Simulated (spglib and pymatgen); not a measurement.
```cif
data_Br4In12Te12
_chemical_formula_sum 'In12 Te12 Br4'
_space_group_name_H-M_alt 'Pnma'
_space_group_IT_number 62
_space_group_name_Hall '-P 2ac 2n'
_cell_length_a 11.61964
_cell_length_b 4.36391
_cell_length_c 20.13217
_cell_angle_alpha 90.000
_cell_angle_beta 90.000
_cell_angle_gamma 90.000
loop_
_space_group_symop_operation_xyz
  'x, y, z'
  '-x, -y, -z'
  '-x+1/2, -y, z+1/2'
  'x+1/2, y, -z+1/2'
  'x+1/2, -y+1/2, -z+1/2'
  '-x+1/2, y+1/2, z+1/2'
  '-x, y+1/2, -z'
  'x, -y+1/2, z'
loop_
_atom_site_label
_atom_site_type_symbol
_atom_site_symmetry_multiplicity
_atom_site_Wyckoff_symbol
_atom_site_fract_x
_atom_site_fract_y
_atom_site_fract_z
_atom_site_occupancy
In1 In 4 c 0.18123 0.25000 0.48882 1
In2 In 4 c 0.05410 0.25000 0.60653 1
In3 In 4 c 0.15158 0.25000 0.13579 1
Te1 Te 4 c 0.23980 0.25000 0.70072 1
Te2 Te 4 c 0.15793 0.25000 0.99546 1
Te3 Te 4 c 0.09232 0.25000 0.35757 1
Br1 Br 4 c 0.44205 0.25000 0.32917 1
```

Q: Which lines does a powder of this crystal give with Cu Kα radiation (λ = 1.54184 Å)?

A: Simulated powder pattern, Cu Kα, λ = 1.54184 Å (kinematic, ideal powder, no thermal factors, no anomalous dispersion; the 30 strongest lines at most, above 1 %, up to 2θ = 90°):

```tsv
2θ (°)	I/Imax (%)	hkl
8.79	26	(002)+(101)
11.63	21	(102)
19.22	9.9	(104)
23.38	57	(204)+(105)
23.50	18	(112)
25.53	100	(210)+(113)
25.92	11	(211)
26.57	29	(006)
27.05	27	(212)
28.84	18	(213)
29.09	22	(304)
30.20	16	(015)
31.19	12	(115)+(311)
32.07	11	(402)+(305)
33.70	9.1	(313)
37.18	13	(216)
37.46	19	(411)
38.28	24	(315)+(117)
40.65	9.7	(217)
41.38	36	(020)
41.43	19	(414)
44.38	37	(218)+(317)
44.39	18	(511)
45.57	14	(019)
46.28	31	(416)+(513)
47.82	9.7	(408)+(2 0 10)
48.07	16	(224)+(125)
49.85	10	(026)+(323)
51.38	8.9	(324)
77.57	10	(238)+(531)
```

The structure is the DFT-relaxed one (GGA, GGA+U or r2SCAN) of Materials Project entry mp-1212594. Worked out with spglib and pymatgen to 0.01 Å.
